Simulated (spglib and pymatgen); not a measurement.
# Er(MnAl2)4: a form to analyse

This cell was written in a non-standard basis with a shifted origin.

```
CELL_PARAMETERS angstrom
      1.24346    -3.50883    -7.90311
     -1.92282     0.62707    13.90396
     -5.71689    -3.58511    10.34884
ATOMIC_POSITIONS crystal
  Al 0.00050 0.20978 0.48799
  Al 0.00050 0.20978 0.15247
  Al 0.67154 0.20978 0.48799
  Al 0.56010 0.20978 0.21207
  Al 0.56010 0.20978 0.98799
  Al 0.11194 0.20978 0.98799
  Al 0.11194 0.20978 0.76391
  Al 0.67154 0.20978 0.82351
  Er 0.33602 0.20978 0.48799
  Mn 0.83602 0.70978 0.48799
  Mn 0.83602 0.70978 0.98799
  Mn 0.33602 0.70978 0.48799
  Mn 0.33602 0.70978 0.98799
```

### Question
Reduce this cell to its standard setting and name the space group.

### Answer
Tetragonal, point group 4/mmm, Pearson symbol tI26; the primitive cell holds 13 atoms. Sites, in one of the equivalent choices of origin:

Space group I4/mmm (No. 139); a = b = 8.7360 Å, c = 5.1450 Å, α = β = γ = 90.00°

| atom | site | symmetry | x | y | z |
|---|---|---|---|---|---|
| Er | 2a | 4/mmm | 0.0000 | 0.0000 | 0.0000 |
| Mn | 8f | ..2/m | 0.2500 | 0.2500 | 0.2500 |
| Al | 8i | m2m. | 0.0000 | 0.3355 | 0.0000 |
| Al | 8j | m2m. | 0.0000 | 0.2241 | 0.5000 |

The structure is the DFT-relaxed one (GGA, GGA+U or r2SCAN) of Materials Project entry mp-1104101. (spglib and pymatgen; tolerance 0.01 Å.)
